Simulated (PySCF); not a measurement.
C2H7BS (SMILES CBSC), singlet, at a GFN2-xTB geometry; WB97X/6-31G, TDA in PySCF.

Input for PySCF:
```python
from pyscf import gto, scf, dft, tdscf

mol = gto.M(
    atom='''
B    -0.313550   -0.259293    1.157412
H    -1.020687   -0.785876    1.926322
C     0.925491    0.612258    1.595559
H     1.857103    0.229136    1.177228
H     1.047704    0.651817    2.674828
H     0.837946    1.640385    1.241698
S    -0.748405   -0.518017   -0.528183
C     0.507296    0.406446   -1.483612
H     0.461022    1.458662   -1.222777
H     0.269221    0.272622   -2.533216
H     1.493201    0.005765   -1.271895
''',
    basis='6-31g',
    charge=0,
    spin=0,
    verbose=4,
)

mf = dft.RKS(mol)
mf.xc = 'wb97x'
mf.kernel()
td = mf.TDA()
td.nstates = 5
td.kernel()
td.analyze()
```

Task: What does PySCF print? Leave out banner, timings and long lists.

Result: 
```
PySCF version 2.14.0

[INPUT] verbose = 4
[INPUT] num. atoms = 11
[INPUT] num. electrons = 40
[INPUT] charge = 0
[INPUT] spin (= nelec alpha-beta = 2S) = 0
[INPUT] symmetry False subgroup None
[INPUT] Mole.unit = angstrom
[INPUT] Symbol           X                Y                Z      unit          X                Y                Z       unit  Magmom
[INPUT]  1 B     -0.313550000000  -0.259293000000   1.157412000000 AA   -0.592523626357  -0.489992756017   2.187191693285 Bohr   0.0
[INPUT]  2 H     -1.020687000000  -0.785876000000   1.926322000000 AA   -1.928818888904  -1.485090407869   3.640221007724 Bohr   0.0
[INPUT]  3 C      0.925491000000   0.612258000000   1.595559000000 AA    1.748924520750   1.156999937574   3.015169525585 Bohr   0.0
[INPUT]  4 H      1.857103000000   0.229136000000   1.177228000000 AA    3.509416055108   0.433004285278   2.224638506169 Bohr   0.0
[INPUT]  5 H      1.047704000000   0.651817000000   2.674828000000 AA    1.979873619611   1.231755613336   5.054692350318 Bohr   0.0
[INPUT]  6 H      0.837946000000   1.640385000000   1.241698000000 AA    1.583488447175   3.099878388845   2.346469149420 Bohr   0.0
[INPUT]  7 S     -0.748405000000  -0.518017000000  -0.528183000000 AA   -1.414280480255  -0.978910257869  -0.998121213651 Bohr   0.0
[INPUT]  8 C      0.507296000000   0.406446000000  -1.483612000000 AA    0.958650504087   0.768071624425  -2.803620355118 Bohr   0.0
[INPUT]  9 H      0.461022000000   1.458662000000  -1.222777000000 AA    0.871205317399   2.756471688310  -2.310713641417 Bohr   0.0
[INPUT] 10 H      0.269221000000   0.272622000000  -2.533216000000 AA    0.508753956982   0.515180915531  -4.787084454366 Bohr   0.0
[INPUT] 11 H      1.493201000000   0.005765000000  -1.271895000000 AA    2.821740938927   0.010894271108  -2.403533209204 Bohr   0.0

nuclear repulsion = 150.145319627538
number of shells = 36
number of NR pGTOs = 140
number of NR cGTOs = 54
basis = 6-31g
ecp = {}

******** <class 'pyscf.dft.rks.RKS'> ********
method = RKS
initial guess = minao
damping factor = 0
level_shift factor = 0
DIIS = <class 'pyscf.scf.diis.CDIIS'>
diis_start_cycle = 1
diis_space = 8
diis_damp = 0
SCF conv_tol = 1e-09
SCF conv_tol_grad = None
SCF max_cycles = 50
direct_scf = True
direct_scf_tol = 1e-13
XC library pyscf.dft.libxc version 7.1.2
    S. Lehtola, C. Steigemann, M. J. T. Oliveira, and M. A. L. Marques,  SoftwareX 7, 1–5 (2018)
XC functionals = wb97x
    J.-D. Chai and M. Head-Gordon,  J. Chem. Phys. 128, 084106 (2008)
radial grids:
    Treutler-Ahlrichs [JCP 102, 346 (1995); DOI:10.1063/1.469408] (M4) radial grids

becke partition: Becke, JCP 88, 2547 (1988); DOI:10.1063/1.454033
pruning grids: <function nwchem_prune>
grids dens level: 3
symmetrized grids: False
atomic radii adjust function: <function treutler_atomic_radii_adjust>
small_rho_cutoff = 0
Set gradient conv threshold to 3.16228e-05
Initial guess from minao.
tot grids = 129824
init E= -503.730285941576
  HOMO = -0.322903962401065  LUMO = -0.0191323307468245  gap/eV = 8.26605
cycle= 1 E= -503.36337569298  delta_E= 0.367  |g|= 0.248  |ddm|= 2.79
  HOMO = -0.34086135039504  LUMO = 0.0668979167844714  gap/eV = 11.09569
cycle= 2 E= -503.383215370839  delta_E= -0.0198  |g|= 0.134  |ddm|= 0.626
  HOMO = -0.363659929043326  LUMO = 0.0684890953175894  gap/eV = 11.75937
cycle= 3 E= -503.388167737004  delta_E= -0.00495  |g|= 0.0235  |ddm|= 0.18
  HOMO = -0.362682622812669  LUMO = 0.0691387728066033  gap/eV = 11.75046
cycle= 4 E= -503.388415906845  delta_E= -0.000248  |g|= 0.0067  |ddm|= 0.0592
  HOMO = -0.362232631333846  LUMO = 0.0689647052140745  gap/eV = 11.73348
cycle= 5 E= -503.388430988392  delta_E= -1.51e-05  |g|= 0.00215  |ddm|= 0.0144
  HOMO = -0.362444756952207  LUMO = 0.0690725359146875  gap/eV = 11.74218
cycle= 6 E= -503.388432771971  delta_E= -1.78e-06  |g|= 0.000282  |ddm|= 0.00539
  HOMO = -0.362502633021502  LUMO = 0.0690296660275331  gap/eV = 11.74259
cycle= 7 E= -503.388432830539  delta_E= -5.86e-08  |g|= 7.12e-05  |ddm|= 0.00141
  HOMO = -0.36248464462228  LUMO = 0.0690409799834286  gap/eV = 11.74241
cycle= 8 E= -503.388432834158  delta_E= -3.62e-09  |g|= 3.09e-05  |ddm|= 0.000234
  HOMO = -0.362491420301121  LUMO = 0.0690426370223334  gap/eV = 11.74264
cycle= 9 E= -503.3884328347  delta_E= -5.41e-10  |g|= 7.41e-06  |ddm|= 9.86e-05
  HOMO = -0.362491978212118  LUMO = 0.0690401648833192  gap/eV = 11.74259
Extra cycle  E= -503.388432834742  delta_E= -4.18e-11  |g|= 4.76e-06  |ddm|= 1.99e-05
converged SCF energy = -503.388432834742

******** <class 'pyscf.tdscf.rks.TDA'> for <class 'pyscf.dft.rks.RKS'> ********
nstates = 5 singlet
deg_eia_thresh = 1.000e-03
wfnsym = None
conv_tol = 1e-05
eigh lindep = 1e-12
eigh level_shift = 0
eigh max_cycle = 100

Excitation energies (eV)
[6.57302012 6.92181016 7.18183663 7.75096409 8.9418917 ]

** Singlet excitation energies and oscillator strengths **
Excited State   1:      6.57302 eV    188.63 nm  f=0.0020
      17 -> 21        0.13398
      19 -> 21        0.68895
Excited State   2:      6.92181 eV    179.12 nm  f=0.2287
      20 -> 21        0.68468
Excited State   3:      7.18184 eV    172.64 nm  f=0.0005
      18 -> 21       -0.68458
      20 -> 22       -0.11313
Excited State   4:      7.75096 eV    159.96 nm  f=0.0009
      18 -> 21        0.11618
      20 -> 22       -0.66664
      20 -> 23        0.17320
Excited State   5:      8.94189 eV    138.66 nm  f=0.1070
      18 -> 22        0.14975
      19 -> 22        0.65880
      19 -> 23       -0.13219

** Transition electric dipole moments (AU) **
state          X           Y           Z        Dip. S.      Osc.
  1        -0.0658      0.0914      0.0034      0.0127      0.0020
  2         0.2665      0.1573      1.1192      1.3484      0.2287
  3        -0.0288      0.0427      0.0033      0.0027      0.0005
  4        -0.0410      0.0570      0.0013      0.0049      0.0009
  5         0.2777      0.2154     -0.6042      0.4886      0.1070

** Transition velocity dipole moments (imaginary part, AU) **
state          X           Y           Z        Dip. S.      Osc.
  1        -0.0110      0.0152      0.0004      0.0004      0.0010
  2         0.0093      0.0048      0.0629      0.0041      0.0106
  3        -0.0204      0.0285      0.0010      0.0012      0.0031
  4         0.0362     -0.0508     -0.0016      0.0039      0.0091
  5         0.0855      0.0636     -0.0946      0.0203      0.0412

** Transition magnetic dipole moments (imaginary part, AU) **
state          X           Y           Z
  1        -0.4830     -0.3767      1.0750
  2         0.2498     -0.3542     -0.0147
  3         0.9336      0.6392      0.7779
  4         0.1025      0.0624      0.3999
  5        -0.7398      1.0363      0.0318
```
